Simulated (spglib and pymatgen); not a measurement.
# Nd(CoP3)4: a form to analyse

```
Nd(CoP3)4
1.0
   -3.91033     3.91033     3.91033
    3.91033    -3.91033     3.91033
    3.91033     3.91033    -3.91033
Nd Co P
1 4 12
Direct
  0.00000   0.00000   0.00000
  0.00000   0.00000   0.50000
  0.50000   0.50000   0.50000
  0.00000   0.50000   0.00000
  0.50000   0.00000   0.00000
  0.35276   0.20552   0.85276
  0.64724   0.79448   0.14724
  0.35276   0.50000   0.14724
  0.64724   0.50000   0.85276
  0.85276   0.35276   0.20552
  0.14724   0.64724   0.79448
  0.14724   0.35276   0.50000
  0.85276   0.64724   0.50000
  0.20552   0.85276   0.35276
  0.79448   0.14724   0.64724
  0.50000   0.14724   0.35276
  0.50000   0.85276   0.64724
```

**Question.** Compute the reciprocal basis b1, b2, b3 (a_i·b_j = 2π δ_ij).

**Answer.** rows in 1/Å:
```
0.0000  0.8034  0.8034
0.8034  0.0000  0.8034
0.8034  0.8034  0.0000
```

Zone volume 1.037 Å⁻³.

**Question.** Reduce the Γ-centred 8×8×8 Monkhorst–Pack mesh by symmetry and time reversal: how many points are left?

**Answer.** 35 of 512.

**Question.** Give a standard band path and its points in this reciprocal basis.

**Answer.** One answer among several that fit: the path of Hinuma et al. (seekpath, lattice type cI1): Γ–H, H–N, N–Γ, Γ–P, P–H, P–N.

```json
[
 {"point": "Γ", "k1": "0.0000", "k2": "0.0000", "k3": "0.0000"},
 {"point": "H", "k1": "0.5000", "k2": "-0.5000", "k3": "0.5000"},
 {"point": "N", "k1": "0.0000", "k2": "0.0000", "k3": "0.5000"},
 {"point": "P", "k1": "0.2500", "k2": "0.2500", "k3": "0.2500"}
]
```

Coordinates from mp-1188626 of the Materials Project (computed, not measured). Worked out with spglib and pymatgen to 0.01 Å.
